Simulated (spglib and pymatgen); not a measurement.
A powder of Ga2CoO4 is cubic.

Simulated powder pattern, Fe Kα, λ = 1.93735 Å (kinematic, ideal powder, no thermal factors, no anomalous dispersion; the 18 strongest lines at most, above 1 %, up to 2θ = 90°):

```json
[
 {"2θ (°)": "23.19", "I/Imax (%)": "19"},
 {"2θ (°)": "38.32", "I/Imax (%)": "24"},
 {"2θ (°)": "45.26", "I/Imax (%)": "100"},
 {"2θ (°)": "47.40", "I/Imax (%)": "15"},
 {"2θ (°)": "55.30", "I/Imax (%)": "22"},
 {"2θ (°)": "60.76", "I/Imax (%)": "1.3"},
 {"2θ (°)": "69.28", "I/Imax (%)": "7.8"},
 {"2θ (°)": "74.15", "I/Imax (%)": "37"},
 {"2θ (°)": "82.04", "I/Imax (%)": "46"},
 {"2θ (°)": "86.69", "I/Imax (%)": "3.4"}
]
```

**Question.** Assign Miller indices and find the cell.

**Answer.** With 1/d² = (h² + k² + l²)/a², the values of sin²θ stand in the ratios 3 : 8 : 11 : 12 : 16 : 19 : 24 : 27 : 32 : 35. Centring F, a = 8.349 Å, b = 8.349 Å, c = 8.349 Å, α = 90.00°, β = 90.00°, γ = 90.00°. Lines: 23.19° (111), 38.32° (220), 45.26° (311), 47.40° (222), 55.30° (400), 60.76° (331), 69.28° (422), 74.15° (511)+(333), 82.04° (440), 86.69° (531). The structure behind the pattern has space group Fd-3m, origin choice 1 (No. 227); the lines alone need not fix it.

The structure is the DFT-relaxed one (GGA, GGA+U or r2SCAN) of Materials Project entry mp-765466. By spglib and pymatgen, symprec 0.01 Å.
